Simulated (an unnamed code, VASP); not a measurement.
# MgS (Niningerite) in two plane-wave programs

One calculation is typed for both programs; each brings its own data sets and cutoff. How far apart do they land? The cell comes out of the VASP series on this material, whose earlier steps may have relaxed, scaled or displaced it; both programs get it as it stands.

Method: plane waves, with VASP 6.6.1 beside it; relaxation of cell and atoms at LDA and relaxation of cell and atoms at PBE, in the unnamed code.

## (1) The structure

Symmetry: Fm-3m, No. 225, cubic system. Conventional cell: a = 5.117 Å, b = 5.117 Å, c = 5.117 Å, α = 90.00°, β = 90.00°, γ = 90.00°. Nearest to S lie 6 Mg at 2.56 Å. Nearest to Mg lie 6 S at 2.56 Å. Farther neighbours and most contacts between anions are not listed.

## (2) VASP: relaxation of cell and atoms, LDA

The relaxed volume is the usual yardstick between codes: its relative difference is about their pressure difference at one cell divided by the bulk modulus.

Lines of VASP's logs that name or quote its potential files are left out.

INCAR

```
SYSTEM = MgS
PREC = Accurate
ENCUT = 450
EDIFF = 1E-06
NELM = 100
ISMEAR = 0
SIGMA = 0.03
LREAL = .FALSE.
ALGO = Normal
GGA = CA
NBANDS = 10
LORBIT = 11
LWAVE = .FALSE.
LCHARG = .FALSE.
KPAR = 4
IBRION = 2
NSW = 50
ISIF = 3
EDIFFG = -0.006
```

POSCAR

```
MgS
1.0
    0.0000000000      2.5585520072      2.5585520072
    2.5585520072      0.0000000000      2.5585520072
    2.5585520072      2.5585520072      0.0000000000
S Mg
1 1
Direct
    0.5000000000      0.5000000000      0.5000000000
    0.0000000000      0.0000000000      0.0000000000
```

KPOINTS

```
Automatic mesh
0
Gamma
8 8 8
0 0 0
```

The projector-augmented-wave data sets are S and Mg (LDA family, release 64).

Command:

```sh
mpirun -np 4 vasp_std
```

Numbers of over 12 decimals in the logs are rounded to 6 here.

The program printed:

```text
[banner, memory and clock lines left out]
running    4 mpi-ranks, on    1 nodes
 distrk:  each k-point on    1 cores,    4 groups
 distr:  one band on    1 cores,    1 groups

 POSCAR found type information on POSCAR S Mg
 POSCAR found :  2 types and       2 ions
 LDA part: xc-table for (Slater(with rela. corr.)+CA(PZ))
 , standard interpolation
 POSCAR, INCAR and KPOINTS ok, starting setup
 FFT: planning ... GRIDC
 FFT: planning ... GRID_SOFT
 FFT: planning ... GRID
 WAVECAR not read
 entering main loop
       N       E                     dE             d eps       ncg     rms          rms(c)
DAV:   1     0.175772545858E+02    0.17577E+02   -0.34220E+03   636   0.577E+02
DAV:   2    -0.892389407672E+01   -0.26501E+02   -0.25487E+02   752   0.985E+01
DAV:   3    -0.100072661265E+02   -0.10834E+01   -0.10817E+01   702   0.215E+01
DAV:   4    -0.100139865999E+02   -0.67205E-02   -0.67200E-02   710   0.198E+00
DAV:   5    -0.100140275828E+02   -0.40983E-04   -0.40982E-04   698   0.141E-01    0.464E+00
DAV:   6    -0.964562189055E+01    0.36841E+00   -0.82108E-01   632   0.381E+00    0.359E+00
DAV:   7    -0.959704288954E+01    0.48579E-01   -0.19709E-01   656   0.199E+00    0.219E+00
DAV:   8    -0.959239846725E+01    0.46444E-02   -0.10706E-02   648   0.619E-01    0.793E-01
DAV:   9    -0.959211828629E+01    0.28018E-03   -0.55168E-04   640   0.132E-01    0.335E-01
DAV:  10    -0.959209866807E+01    0.19618E-04   -0.54595E-05   684   0.381E-02    0.120E-01
DAV:  11    -0.959209477871E+01    0.38894E-05   -0.20879E-05   638   0.213E-02    0.152E-02
DAV:  12    -0.959209481323E+01   -0.34526E-07   -0.24207E-07   332   0.381E-03
   1 F= -.95920948E+01 E0= -.95920948E+01  d E =-.959209E+01
 curvature:   0.00 expect dE= 0.000E+00 dE for cont linesearch  0.000E+00
 trial: gam= 0.00000 g(F)=  0.422E-60 g(S)=  0.426E-06 ort = 0.000E+00 (trialstep = 0.100E+01)
 search vector abs. value=  0.426E-06
 reached required accuracy - stopping structural energy minimisation
```

Hardware: 4 MPI ranks of AMD EPYC 7R43 (Zen 3), shared host.

Parts of OUTCAR (step 2):

```text
ion  position               nearest neighbor table
   1  0.500  0.500  0.500-   2 2.56   2 2.56   2 2.56   2 2.56   2 2.56   2 2.56
   2  0.000  0.000  0.000-   1 2.56   1 2.56   1 2.56   1 2.56   1 2.56   1 2.56

  LATTYP: Found a face centered cubic cell.
 ALAT       =     5.1171040144

 Subroutine GETGRP returns: Found 48 space group operations
 (whereof 48 operations were pure point group operations)

The static configuration has the point symmetry O_h .

 Found     29 irreducible k-points:

   k-points           NKPTS =     29   k-points in BZ     NKDIM =     29   number of bands    NBANDS=     10

   dimension x,y,z NGX =    28 NGY =   28 NGZ =   28
   dimension x,y,z NGXF=    56 NGYF=   56 NGZF=   56

   ENCUT  =  450.0 eV  33.07 Ry    5.75 a.u.   6.26  6.26  6.26*2*pi/ulx,y,z

   NELECT =       8.0000    total number of electrons

 k-points in reciprocal lattice and weights: Automatic mesh
   0.00000000  0.00000000  0.00000000       0.002
   0.12500000  0.00000000  0.00000000       0.016
   0.25000000  0.00000000  0.00000000       0.016
   0.37500000  0.00000000  0.00000000       0.016
   0.50000000  0.00000000  0.00000000       0.008
   0.12500000  0.12500000  0.00000000       0.012
   0.25000000  0.12500000  0.00000000       0.047
   0.37500000  0.12500000  0.00000000       0.047
   0.50000000  0.12500000  0.00000000       0.047
[...]
-0.37500000  0.50000000  0.12500000       0.023
  -0.25000000  0.50000000  0.25000000       0.012

 average (electrostatic) potential at core
       1 -86.3089       2 -36.4067

 E-fermi :   4.2395

 k-point     1 :       0.0000    0.0000    0.0000
  band No.  band energies     occupation
      1      -8.8931      2.00000
      2       4.0446      2.00000
      3       4.0446      2.00000
      4       4.0446      2.00000
      5       7.9421      0.00000
      6      11.8446      0.00000
      7      11.8446      0.00000
      8      11.8446      0.00000
      9      14.3607      0.00000
    ...

 k-point     2 :       0.1250    0.0000    0.0000
  band No.  band energies     occupation
      1      -8.7274      2.00000
      2       2.9349      2.00000
      3       3.9311      2.00000
      4       3.9311      2.00000
      5       8.7338      0.00000
      6      11.5661      0.00000
      7      12.1161      0.00000
      8      12.1161      0.00000
      9      13.7170      0.00000
    ...

 k-point     3 :       0.2500    0.0000    0.0000
  band No.  band energies     occupation
      1      -8.2751      2.00000
      2       1.0590      2.00000
      3       3.6857      2.00000
      4       3.6857      2.00000
      5       9.0025      0.00000
      6      11.7676      0.00000
      7      11.7676      0.00000
      8      12.4827      0.00000
      9      14.3011      0.00000
    ...

  Total       -0.0024270     -0.0024270     -0.0024270      0.0000000      0.0000000     -0.0000000
  in kB       -0.1160842     -0.1160842     -0.1160842      0.0000000      0.0000000     -0.0000000
  external PRESSURE =      -0.1160842 kB  Pullay stress =       0.0000000 kB

  energy-cutoff  :      450.00
  volume of cell :       33.50
      direct lattice vectors                 reciprocal lattice vectors
     0.000000000  2.558552007  2.558552007    -0.195423036  0.195423036  0.195423036
     2.558552007  0.000000000  2.558552007     0.195423036 -0.195423036  0.195423036
     2.558552007  2.558552007  0.000000000     0.195423036  0.195423036 -0.195423036

 POSITION                                       TOTAL-FORCE (eV/Angst)
 -----------------------------------------------------------------------------------
      2.55855      2.55855      2.55855         0.000000     -0.000000      0.000000
      0.00000      0.00000      0.00000        -0.000000      0.000000     -0.000000
 -----------------------------------------------------------------------------------
    total drift:                                0.000000      0.000000      0.000000

  FREE ENERGIE OF THE ION-ELECTRON SYSTEM (eV)
  ---------------------------------------------------
  free  energy   TOTEN  =        -9.5920948132 eV

  energy  without entropy=       -9.5920948132  energy(sigma->0) =       -9.59209481

 reached required accuracy - stopping structural energy minimisation

 total charge
# of ion       s       p       d       tot
------------------------------------------
    1        1.313   2.510   0.000   3.823
    2        0.148   0.146   0.046   0.340
--------------------------------------------------
tot          1.462   2.657   0.046   4.164

[... 3 further parts left out ...]
```

The gap is read on the k-mesh alone, so it is an upper bound where the band edges lie off the mesh. The run keeps the 48 symmetry operations of its start, so it cannot find a distortion of lower symmetry.

## (3) the unnamed code: relaxation of cell and atoms, LDA

The unnamed code runs on its default PAW (the set named soft_2) files.

The same cell, functional (in two slightly different forms), mesh and smearing now go to the unnamed code, which takes its cutoff from its data sets.

input.yaml

```yaml
crystal:
  lattice:
    - [0.0, 2.5585520072, 2.5585520072]
    - [2.5585520072, 0.0, 2.5585520072]
    - [2.5585520072, 2.5585520072, 0.0]
  atoms:
    - { symbol: S, position: [0.5, 0.5, 0.5] }
    - { symbol: Mg, position: [0.0, 0.0, 0.0] }
hamiltonian:
  xc: lda
  pseudopotentials: { kind: paw }
kpoints:
  mp_grid: { grid: [8, 8, 8] }
scf:
  occupations: { method: gaussian, width: 0.03 }
relax:
  f_tol: 0.01
  max_steps: 60
  cell: { stress_tol: 0.05 }
output:
  forces: true
  stress: true
  write_density: true
  write_potential: true
  elf: true
  volumetric_format: npy
```

Command:

```sh
dft run input.yaml --threads 4 --pin off --max-ram 9216MiB --backend cpu --events-out ev --progress --plain --runs-dir out
```

The program printed:

```text
Engine: dft, aarch64-unknown-linux-gnu
Pseudopotentials: kind: paw
Pseudopotential: S, paw, valence charge 6, recommended cutoff 420 eV (normal), S.paw
Pseudopotential: Mg, paw, valence charge 10, recommended cutoff 420 eV (normal), Mg.paw
Functional definition: SPW92
  exchange = slater_x
  correlation = pw_c
Crystal: 2 atoms, lattice volume = 33.498 Å³
Basis set: ecut = 420 eV, 645 PW (Γ)
Bands: 12, of which v1, the nominal top of the filled ones, is band 8 counted from 1 (7 counted from 0)
Symmetry: 48 space group operations
Space group: Fm-3m (ITA 225), of the structure as read, at distance tolerance 3.2e-5 Å
k-points: 29 of 512
Non-local potential: S, projectors of the file, l = 0: 2, l = 1: 2, l = 2: 2
Non-local potential: Mg, projectors of the file, l = 0: 3, l = 1: 2, l = 2: 1
PAW form: soft (Blöchl's): semilocal exchange-correlation on the pseudo side does not see the compensation charge
PAW frozen core: S, regenerated for the run's functional, and the local potential with it (the file was generated under x = pbe(κ = 0.804, μ = 0.219515), c = pbe(β = 0.066725))
PAW frozen core: Mg, regenerated for the run's functional, and the local potential with it (the file was generated under x = pbe(κ = 0.804, μ = 0.219515), c = pbe(β = 0.066725))
PAW one-centre angular grid: S, 110 points (default); XC on 64 Gauss nodes
PAW one-centre angular grid: Mg, 110 points (default); XC on 64 Gauss nodes
Initial density: superposition of atomic densities (neutral atoms: chi_scale 0, normalization atom), corrected by the library's trained network
Initial wavefunctions: pseudopotential atomic-orbital guess
Functional: x = slater, c = lda
SCF iter   1: F=—  HF=-2774.184650 eV  |F-HF|=—  |Δ(HF+E_count)|=         —  Δρ=6.95e-3  dr2=9.11e-3  ethr=1.77e-3  ⟨swp⟩=6.3  Hψ=2098  notcnv=0
preconditioner: auto → none  [insulator: Δε(μ)=2.616 eV  Ē_g=11.871 eV  σ=0.030 eV  W_gap=1.00  n_scr=8 (ndim 8)  ℏωp=18.1 eV  f_vac=0.000  D(μ)=0.00/eV (n_scr^D=0)  ε∞_Penn≈3.3]
SCF iter   2: F=—  HF=-2774.178778 eV  |F-HF|=—  |Δ(HF+E_count)|=   5.87e-3  Δρ=2.74e-3  dr2=1.32e-3  ethr=5.70e-5  ⟨swp⟩=2.6  Hψ=898  notcnv=0
SCF iter   3: F=—  HF=-2774.178131 eV  |F-HF|=—  |Δ(HF+E_count)|=   6.47e-4  Δρ=3.74e-4  dr2=2.41e-5  ethr=8.28e-6  ⟨swp⟩=2.0  Hψ=467  notcnv=0
SCF iter   4: F=—  HF=-2774.178121 eV  |F-HF|=—  |Δ(HF+E_count)|=   1.07e-5  Δρ=4.29e-5  dr2=4.35e-7  ethr=1.51e-7  ⟨swp⟩=2.6  Hψ=537  notcnv=0
iter 5 did not close the SCF: its close was put off for the readings that it lacked (scf_convergence_deferred on its scf_iter line)
SCF iter   5: F=-2774.178120 eV  HF=-2774.178120 eV  |F-HF|=2.03e-8  |Δ(HF+E_count)|=   2.51e-7  Δρ=8.04e-6  dr2=2.46e-8  ethr=2.72e-9  ⟨swp⟩=2.0  Hψ=580  notcnv=0
SCF iter   6: F=-2774.178120 eV  HF=-2774.178120 eV  |F-HF|=3.97e-9  |Δ(HF+E_count)|=   8.27e-9  Δρ=2.95e-6  dr2=4.82e-9  ethr=1.54e-10  ⟨swp⟩=5.1  Hψ=1737  notcnv=0
SCF 1 converged in 6 iterations: F = -2774.178120 eV  dr2 = 4.82e-9
  greatest PAW one-centre occupation: 1.000 electrons in one spin orbital (limit 2), on the Mg atom at site 1 (counted from 0), in its partial waves of l = 0
relax step   1: F+E_penalty+E_count = -2774.17812029 eV  Δ(F+E_penalty+E_count) = +0.000e0 eV  max|allowed force component| = 1.134e-30 eV/Å  Δτ_max = 0.0000 Å  P = +0.599 GPa  Ω = 33.498 Å³  (6 SCF iters, dr2 threshold 1.00e-7 eV, accepted)
[...]
relax step   2: F+E_penalty+E_count = -2774.17852725 eV  Δ(F+E_penalty+E_count) = -4.070e-4 eV  max|allowed force component| = 8.415e-30 eV/Å  Δτ_max = 0.0000 Å  P = +0.139 GPa  Ω = 33.680 Å³  energy of the carried Pulay correction = -1.155e-5 eV  (3 SCF iters, dr2 threshold 2.00e-7 eV, accepted)
[...]
relax step   3: F+E_penalty+E_count = -2774.17854780 eV  Δ(F+E_penalty+E_count) = -2.055e-5 eV  max|allowed force component| = 4.614e-30 eV/Å  Δτ_max = 0.0000 Å  P = +0.001 GPa  Ω = 33.735 Å³  energy of the carried Pulay correction = -1.505e-5 eV  (3 SCF iters, dr2 threshold 4.82e-8 eV, accepted)
[...]
relax step   4: F+E_penalty+E_count = -2774.17856270 eV  Δ(F+E_penalty+E_count) = -1.490e-5 eV  max|allowed force component| = 6.048e-30 eV/Å  Δτ_max = 0.0000 Å  P = +0.001 GPa  Ω = 33.735 Å³  stress off target by 1.01e-3 GPa  SCF on the basis re-selected at this cell (its energy is not comparable with the rows above)  (4 SCF iters)
basis re-selected at this cell: Δ(F+E_penalty+E_count) = -1.490e-5 eV, ΔP = -0.000 GPa vs the last step (what re-selecting the basis moved, of the pressure what is left beyond the Pulay correction that the steps carried, after the strain that the cell walked since its last selection, with what the two solves' SCF thresholds leave and, on support functions, any second-order correction that the steps lacked; it is no m [...]
SCF converged after 4 iterations
Free energy (F): -2774.178563 eV
Harris-Foulkes:  -2774.178563 eV  (|F-HF|=4.55e-13)
Internal energy: -2774.178563 eV  (E = F + TS)
E sigma→0 (E₀):  -2774.178563 eV
Fermi energy:    8.020986 eV
--- Per-component energies (eV) ---
  E_band       = -325.786853
  E_kinetic    = 186.776740
  E_local      = -1645.146565  (includes V_loc(G=0)·N_el)
  E_nonlocal   = 125.284776
  E_hartree    = 584.822276
  E_xc         = -127.120156
  E_vxc        = -127.860935  (∫ρ·V_xc dr)
  E_paw        = -840.279189  (= ΣΔE_a)
  E_vpaw       = -34.485457  (= ΣTr[D̂ρ^β])
  E_aug_tail   = 0.000004  (compensation charges beyond the density's cutoff)
  E_ewald      = -1058.820126
  E_core_change = 0.303677  (= ΣΔE_core)
  E_smearing   = -0.000000  (= −TS)
  E_closure    = -0.000000  (closes the sum)
  Σ components = -2774.178563   (vs F -2774.178563, Δ=0.00e0)
--- Forces (eV/Å), atoms counted from 1 ---
  atom   1  S     -0.00000000     0.00000000    -0.00000000
  atom   2  Mg     0.00000000    -0.00000000     0.00000000
  max |Σ_I F_I| component: 1.10e-29 eV/Å
--- Stress (GPa, compression-positive) ---
        0.001008      -0.000000      -0.000000
       -0.000000       0.001008      -0.000000
        0.000000      -0.000000       0.001008
  P = ⅓ Tr σ = 0.0010 GPa (0.010 kbar)
--- Band table (eV; the first three rows and the last of 29) ---
  k-point 0: bands = [... 4 lower, -6.2089, 6.6970, 6.6970, 6.6970, 10.5228, 14.4621, 14.4621, 14.4621]
  k-point 1: bands = [... 4 lower, -6.0441, 5.5918, 6.5854, 6.5854, 11.3210, 14.1861, 14.7274, 14.7274]
  k-point 2: bands = [... 4 lower, -5.5952, 3.7312, 6.3439, 6.3439, 11.6197, 14.3773, 14.3773, 15.0700]
  k-point 28: bands = [... 4 lower, -4.2981, 3.2383, 3.2383, 4.1615, 11.9349, 14.5682, 14.5682, 14.7115]
--- Relaxed structure (3 steps of the walk, 3 accepted, 1 SCFs on fresh bases) ---
  F+E_penalty+E_count = -2774.17856270 eV   max|allowed force component| = 6.048e-30 eV/Å   (the final SCF, on the basis selected at the relaxed cell)
  cell:  # Å, volume = 33.7355 Å³
    - [0, 2.564596, 2.564596]
    - [2.564596, 0, 2.564596]
    - [2.564596, 2.564596, 0]
  atoms:
    - { symbol: S, position: [0.500000, 0.500000, 0.500000] }
    - { symbol: Mg, position: [0, 0, 0] }
```

It took 1.3 s on 4 threads of Arm Neoverse V2, shared host; peak memory 0.28 GiB; 2.9 s of CPU time.

## (4) Differences

Known differences besides the PAW data sets themselves: the two LDA forms differ slightly; both relaxations stop at a tolerance, which leaves soft axes loose, and VASP keeps its plane-wave basis; the data sets hold 16 valence electrons in the unnamed code (default PAW (the set named soft_2) files) and 8 in VASP; the cutoff is 420 eV in the unnamed code and 450 eV in VASP; the unnamed code makes its cores anew for this functional, VASP keeps those of its LDA data sets; the unnamed code adds a Pulay correction to the stress that steers its cell, VASP none. Total energies have different zeros and are not compared.

The two programs side by side:

| quantity | unnamed code | VASP | difference |
| --- | --- | --- | --- |
| volume (Å³) | 33.74 | 33.50 | +0.71 % |
| edge a after relaxation, in the typed setting (Å) | 3.627 | 3.618 | +0.24 % |

The walks stopped with 0.00 GPa left in the unnamed code and -0.01 GPa in VASP; each walk ends within a tolerance, so the volume difference is uncertain by about these residues over the bulk modulus, most in soft cells.

(Part 1 of 2 ends here.)

[Lines on the potential files, build, host, timing and source positions are cut from VASP's logs without a mark.]

[Logs are printed without paths, hosts, clocks, repeated set-up lines and the standing remarks that a program may print on its own settings, such as how far it seeks lower states.]

[Hosts, paths, dates, database ids (printed as entryN), source tags and the programs' standing remarks are cut or masked in the printed files.]
